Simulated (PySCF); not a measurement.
Gas-phase reaction: GeH3Cl + Cl2 + 2 GeCl3 ⇌ 3 GeHCl3

Method: PySCF energies plus ideal-gas RRHO corrections (1 bar). † marks an energy on the PBE0/def2-TZVP geometry and frequencies. MP2 and CCSD(T) freeze the core. Open shells (unrestricted): GeCl3 (multiplicity 2); the rest are closed-shell singlets. B3LYP is the form with VWN-RPA correlation. Ge: all electrons, no relativistic terms. GeCl3: computed as isolated molecules; such fragments, hydroxides, amides, oligomers or adducts are transient or little studied in the gas. MP2 isn't extrapolated to the basis-set limit; its ΔH°(298 K) is -593.4 kJ in def2-SVP and -586.7 kJ in def2-TZVPP. CCSD(T) isn't extrapolated to the basis-set limit. The harmonic model lacks anharmonicity and excited electronic states, which grow with temperature; levels with a mode under 35 cm⁻¹ are left out.

```
level               ΔE electronic, kJ  ΔH°(298 K), kJ  ΔS°(298 K), J/K  ΔG°(800 K), kJ
------------------  -----------------  --------------  ---------------  --------------
B3LYP/def2-TZVP†                 -488            -481             -170            -348
CCSD(T)/def2-SVP†                -570            -563             -170            -430
HF/def2-TZVP†                    -515            -509             -170            -375
M06-2X/def2-TZVP†                -544            -538             -170            -404
MP2/def2-TZVPP†                  -593            -587             -170            -453
LDA/def2-TZVP†                   -534            -528             -170            -394
ωB97X-V/def2-TZVP†               -560            -554             -170            -421
```
ΔH° is lowest at MP2/def2-TZVPP† and highest at B3LYP/def2-TZVP†. No reference value is set beside these.
